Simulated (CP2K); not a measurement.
Input and output of a self-consistent single point for Ta3W (P1, 4 atoms in the cell) (CP2K)

Method of the run: PBEsol, GPW, DZVP-MOLOPT-SR-GTH basis, GTH-PBE potentials (GTH_POTENTIALS) in CP2K.

This input was run:

```
&GLOBAL
  PROJECT scf
  RUN_TYPE ENERGY_FORCE
  PRINT_LEVEL LOW
&END GLOBAL
&FORCE_EVAL
  METHOD Quickstep
  STRESS_TENSOR ANALYTICAL
  &DFT
    BASIS_SET_FILE_NAME BASIS_MOLOPT
    POTENTIAL_FILE_NAME GTH_POTENTIALS
    &QS
      METHOD GPW
      EPS_DEFAULT 1E-10
    &END QS
    &MGRID
      CUTOFF 500
      REL_CUTOFF 40
      NGRIDS 5
    &END MGRID
    &SCF
      SCF_GUESS ATOMIC
      EPS_SCF 1E-6
      MAX_SCF 100
      ADDED_MOS 9
      &DIAGONALIZATION
        ALGORITHM STANDARD
      &END DIAGONALIZATION
      &MIXING
        METHOD BROYDEN_MIXING
        ALPHA 0.3
        NBUFFER 12
        BETA 1.5
      &END MIXING
      &SMEAR ON
        METHOD FERMI_DIRAC
        ELECTRONIC_TEMPERATURE [K] 1160.45
      &END SMEAR
    &END SCF
    &KPOINTS
      SCHEME MACDONALD 5 5 5 0.1 0.1 0.1
    &END KPOINTS
    &XC
      &XC_FUNCTIONAL
        &PBE
          PARAMETRIZATION PBESOL
        &END PBE
      &END XC_FUNCTIONAL
    &END XC
    &PRINT
      &MO
        EIGENVALUES T
        OCCUPATION_NUMBERS T
        NDIGITS 8
        FILENAME mo
        &EACH
          QS_SCF 0
        &END EACH
        ADD_LAST NUMERIC
      &END MO
      &MULLIKEN OFF
      &END MULLIKEN
    &END PRINT
  &END DFT
  &SUBSYS
    &CELL
      A 4.62048300 0.00000000 0.00000000
      B 2.31024200 4.00145600 0.00000000
      C 2.31024200 1.33381900 3.77260900
      PERIODIC XYZ
    &END CELL
    &COORD
      SCALED
      Ta       0.23469300     0.25060900     0.26829700
      Ta       0.75812500     0.76261500     0.73202100
      Ta       0.49164400     0.50591900     0.50210300
      W        0.01553800    -0.01914200    -0.00242200
    &END COORD
    &KIND Ta
      BASIS_SET DZVP-MOLOPT-SR-GTH-q13
      POTENTIAL GTH-PBE-q13
    &END KIND
    &KIND W
      BASIS_SET DZVP-MOLOPT-SR-GTH-q14
      POTENTIAL GTH-PBE-q14
    &END KIND
  &END SUBSYS
  &PRINT
    &FORCES ON
    &END FORCES
    &STRESS_TENSOR ON
    &END STRESS_TENSOR
  &END PRINT
&END FORCE_EVAL
```

Output (repeated stretches shortened):

```
 GLOBAL| Method name                                                        CP2K
 GLOBAL| Project name                                                        scf
 GLOBAL| Run type                                                   ENERGY_FORCE

 TOTAL NUMBERS AND MAXIMUM NUMBERS

  Total number of            - Atomic kinds:                                   2
                             - Atoms:                                          4
                             - Shell sets:                                     4
                             - Shells:                                        32
                             - Primitive Cartesian functions:                 24
                             - Cartesian basis functions:                    124
                             - Spherical basis functions:                    104

  Maximum angular momentum of- Orbital basis functions:                        3
                             - Local part of the GTH pseudopotential:          2
                             - Non-local part of the GTH pseudopotential:      4

 SCF PARAMETERS         Density guess:                                    ATOMIC
                        max_scf:                                             100
                        max_diis:                                              4
                        eps_scf:                                        1.00E-06
                        eps_diis:                                       1.00E-01
                        eps_eigval:                                     1.00E-05
                        level_shift [a.u.]:                             0.000000
                        added MOs                                         9    0
                        Mixing method:                            BROYDEN_MIXING
                                                charge density mixing in g-space
                        Smear method:                                FERMI_DIRAC
                        Electronic temperature [K]:                       1160.5
                        Electronic temperature [a.u.]:                  3.67E-03
                        Accuracy threshold:                             1.00E-10
                        No outer SCF

 Extrapolation method: initial_guess

 Number of electrons:                                                         53
 Number of occupied orbitals:                                                 27
 Number of molecular orbitals:                                                36

 Number of orbital functions:                                                104
 Number of independent orbital functions:                                    104

 SCF WAVEFUNCTION OPTIMIZATION

  Step     Update method      Time    Convergence         Total energy    Change
     1 NoMix/Diag. 0.30E+00      -     0.48256115      -244.6144473143 -2.45E+02
     2 Broy./Diag. 0.30E+00      -     0.07611793      -245.1911417028 -5.77E-01
     3 Broy./Diag. 0.30E+00      -     0.23617532      -243.5785316917  1.61E+00
     4 Broy./Diag. 0.30E+00      -     0.01122251      -242.6478518133  9.31E-01
     5 Broy./Diag. 0.30E+00      -     0.00152347      -242.6365059661  1.13E-02
     6 Broy./Diag. 0.30E+00      -     0.00424549      -242.6491309078 -1.26E-02
     7 Broy./Diag. 0.30E+00      -     0.00017162      -242.6599288259 -1.08E-02
   [... 2 lines left out ...]
    10 Broy./Diag. 0.30E+00      -     0.00000441      -242.6620893075  3.27E-05
    11 Broy./Diag. 0.30E+00      -     0.00001769      -242.6618866998  2.03E-04
    12 Broy./Diag. 0.30E+00      -     0.00000145      -242.6618503543  3.63E-05
    13 Broy./Diag. 0.30E+00      -     0.00000227      -242.6618526536 -2.30E-06
    14 Broy./Diag. 0.30E+00      -     0.00000025      -242.6618550137 -2.36E-06

  *** SCF run converged in    14 steps ***

  Electronic density on regular grids:        -53.0000000001       -0.0000000001
  Core density on regular grids:               52.9999999942       -0.0000000058
  Total charge density on r-space grids:       -0.0000000059
  Total charge density g-space grids:          -0.0000000059

  Overlap energy of the core charge distribution:               0.00000000388542
  Self energy of the core charge distribution:               -362.43006951204188
  Core Hamiltonian energy:                                     77.72109034147819
  Hartree energy:                                              70.05341703291337
  Exchange-correlation energy:                                -28.00084426551066
  Electronic entropic energy:                                  -0.00544861413890
  Fermi energy:                                                 0.49747075292449

  Total energy:                                              -242.66185501371206
  Total energy (extrapolated to T->0):                       -242.65913070664260

 ENERGY| Total FORCE_EVAL ( QS ) energy [hartree]           -242.661856302438338

 FORCES| Atomic forces [hartree/bohr]
 FORCES|   Atom     x               y               z               |f|
 FORCES|      1  7.00671775E-03 -1.01123188E-02 -1.89106277E-02   2.25602510E-02
 FORCES|      2 -7.45053008E-03 -9.57139550E-03  1.84846678E-02   2.21089338E-02
 FORCES|      3  5.65463507E-03 -2.94488014E-03 -1.85128273E-03   6.63886018E-03
 FORCES|      4 -5.20390014E-03  2.26165117E-02  2.28747246E-03   2.33199423E-02
 FORCES| Sum     6.92259513E-06 -1.20827451E-05  1.02299032E-05
 FORCES| Total atomic force                                       1.72790616E-05

 STRESS| Analytical stress tensor [bar]
 STRESS|                        x                   y                   z
 STRESS|      x       -3.31656496008E+04  -9.32789296277E+02  -1.80265878472E+03
 STRESS|      y       -9.32789296277E+02  -3.14401181444E+04  -1.93352721030E+02
 STRESS|      z       -1.80265878472E+03  -1.93352721030E+02  -3.98823075504E+04
 STRESS| 1/3 Trace                                            -3.48293584319E+04
```

The run converged in 14 iterations.

The starting cell comes from a database of computed structures (which also holds hypothetical and non-ambient phases and stackings), without a prior relaxation at this level. Its atoms were displaced at random from the sites of space group no. 225. Spin polarisation is off. Values carry the incompleteness of an atom-centred basis. The potentials were made for another functional than the one used. With a pressure of about -3 GPa the cell is away from its equilibrium volume at this level. Forces in this geometry exceed 1 eV/Å.

Cost on one core of a shared machine: roughly 2 min.
